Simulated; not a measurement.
Output of an unnamed-code run (abridged):

```
WARN dft: RAYON_NUM_THREADS=1 ignored (pool sized by the plan → 1); use --threads N
Pseudopotentials: kind: paw
Pseudopotential: Na, paw, valence charge 9
Pseudopotential: Cl, paw, valence charge 7
Crystal: 2 atoms, lattice volume = 45.256 Å³
Basis set: ecut = 420 eV, 893 PW (Γ), exchange–correlation on 54×54×54 points (8 copies of the dense FFT grid, shifted against one another)
Bands: 12, of which v1, the nominal top of the filled ones, is band 8 counted from 1 (7 counted from 0)
Symmetry: 8 space group operations
Space group: I4mm (ITA 107), of the structure as read, at distance tolerance 3.6e-5 Å
k-points: 59 of 512 (time reversal used)
Initial density: superposition of atomic densities (neutral atoms: chi_scale 0, normalization atom), corrected by the library's trained network
Initial wavefunctions: pseudopotential atomic-orbital guess
Eigensolver: davidson
Functional: x = pbe(κ = 0.804, μ = 0.2195149727645171), c = pbe(β = 0.06672455060314922)
SCF iter   1: F=—  HF=-2569.552020 eV  |F-HF|=—  |Δ(HF+E_count)|=         —  Δρ=9.38e-4  dr2=5.55e-4  ethr=1.77e-3  ⟨swp⟩=6.0  Hψ=4170  notcnv=0
all-band conjugate gradients solve this SCF's bands
preconditioner: auto → none
SCF iter   2: F=—  HF=-2569.552145 eV  |F-HF|=—  |Δ(HF+E_count)|=   1.25e-4  Δρ=1.05e-3  dr2=7.54e-4  ethr=3.47e-6  ⟨swp⟩=2.0  Hψ=1832  notcnv=0
SCF iter   3: F=—  HF=-2569.551944 eV  |F-HF|=—  |Δ(HF+E_count)|=   2.01e-4  Δρ=5.21e-4  dr2=1.91e-4  ethr=3.47e-6  ⟨swp⟩=2.1  Hψ=966  notcnv=0
SCF iter   4: F=—  HF=-2569.551887 eV  |F-HF|=—  |Δ(HF+E_count)|=   5.73e-5  Δρ=1.97e-4  dr2=2.79e-5  ethr=1.20e-6  ⟨swp⟩=2.3  Hψ=855  notcnv=0
SCF iter   5: F=—  HF=-2569.551897 eV  |F-HF|=—  |Δ(HF+E_count)|=   1.09e-5  Δρ=4.70e-5  dr2=1.55e-6  ethr=1.75e-7  ⟨swp⟩=2.0  Hψ=909  notcnv=0
SCF iter   6: F=—  HF=-2569.551897 eV  |F-HF|=—  |Δ(HF+E_count)|=   3.41e-7  Δρ=2.34e-5  dr2=3.97e-7  ethr=9.69e-9  ⟨swp⟩=2.0  Hψ=917  notcnv=0
SCF iter   7: F=-2569.551897 eV  HF=-2569.551897 eV  |F-HF|=2.47e-8  |Δ(HF+E_count)|=   1.20e-7  Δρ=6.98e-6  dr2=3.35e-8  ethr=6.25e-10  ⟨swp⟩=2.9  Hψ=2373  notcnv=0
SCF 1 converged in 7 iterations: F = -2569.551897 eV  dr2 = 3.35e-8
SCF converged after 7 iterations
Free energy (F): -2569.551897 eV
Harris-Foulkes:  -2569.551897 eV  (|F-HF|=2.47e-8)
Internal energy: -2569.551897 eV  (E = F + TS)
E sigma→0 (E₀):  -2569.551897 eV
Fermi energy:    3.579064 eV
--- Per-component energies (eV) ---
  E_band       = -235.769215
  E_kinetic    = 283.015359
  E_local      = -1534.336344  (includes V_loc(G=0)·N_el)
  E_nonlocal   = 143.563134
  E_hartree    = 541.052861
  E_xc         = -147.057053
  E_vxc        = -173.337474  (∫ρ·V_xc dr)
  E_paw        = -922.541403  (= ΣΔE_a)
  E_vpaw       = -36.782915  (= ΣTr[D̂ρ^β])
  E_aug_tail   = 0.000070  (compensation charges beyond the density's cutoff)
  E_ewald      = -933.248521
  E_smearing   = -0.000000  (= −TS)
  E_closure    = -0.000000  (closes the sum)
  Σ components = -2569.551897   (vs F -2569.551897, Δ=0.00e0)
--- Forces (eV/Å), atoms counted from 1 ---
  atom   1  Na     0.00000000     0.00000000    -0.06603208
  atom   2  Cl     0.00000000     0.00000000     0.06603731
  max |Σ_I F_I| component: 5.23e-6 eV/Å
--- Stress (GPa, compression-positive) ---
        0.504889       0.000000       0.000000
        0.000000       0.504889       0.000000
        0.000000       0.000000       0.600809
  P = ⅓ Tr σ = 0.5369 GPa (5.369 kbar)
  The stress holds the Pulay correction. Without it, at fixed plane waves, as pw.x and ABINIT print it: P = 0.5335 GPa
--- Band table (eV; the first three rows and the last of 59) ---
  k-point 0: bands = ["-47.8887", "-19.7996", "-19.7994", "-19.7994", "-11.5996", "1.0357", "1.0366", "1.0366", "6.1099", "12.0626", "12.0626", "12.0633"]
  k-point 1: bands = ["-47.8886", "-19.8036", "-19.7998", "-19.7997", "-11.5543", "0.6737", "0.9963", "0.9968", "6.6015", "11.5423", "12.2489", "12.2495"]
  k-point 2: bands = ["-47.8883", "-19.8135", "-19.8005", "-19.8004", "-11.4418", "-0.0426", "0.9034", "0.9039", "7.5747", "10.9893", "12.3250", "12.3266"]
  k-point 58: bands = ["-47.8877", "-19.8189", "-19.8072", "-19.8072", "-11.2272", "-0.5980", "0.4499", "0.4499", "8.5241", "9.0928", "12.2920", "15.7325"]
```

The structure:

```
CELL_PARAMETERS angstrom
      0.00000     2.82846     2.82846
      2.82846     0.00000     2.82846
      2.82846     2.82846     0.00000
ATOMIC_POSITIONS crystal
  Na 0.00884 0.00884 0.99116
  Cl 0.50000 0.50000 0.50000
```

Question: Write an input that gives this output.

Answer: Other spellings and defaults could give the same log, and not every line can be read from it. The input that was run (DFT, PBE, plane waves, default PAW files):

Input for the unnamed code:
```yaml
crystal:
  lattice:
    - [0.000000, 2.828460, 2.828460]
    - [2.828460, 0.000000, 2.828460]
    - [2.828460, 2.828460, 0.000000]
  atoms:
    - { symbol: Na, position: [0.008839, 0.008839, -0.008839] }
    - { symbol: Cl, position: [0.500000, 0.500000, 0.500000] }
basis:
  ecutwfc: 420.0
kpoints:
  mp_grid: { grid: [8, 8, 8] }
hamiltonian:
  xc: pbe
  pseudopotentials: { kind: paw }
scf:
  occupations: { method: fermi_dirac, width: 0.01 }
output:
  forces: true
  eigenvalues: true
  stress: true
```

The starting cell has typed, rounded lattice constants, without a prior relaxation at this level. Its lattice was rescaled by up to half a per cent. One atom was moved a little off its site on purpose. The unnamed code's pressure includes its estimate of the finite-basis (Pulay) stress.

The unnamed code is a quantum-chemistry and plane-wave program.
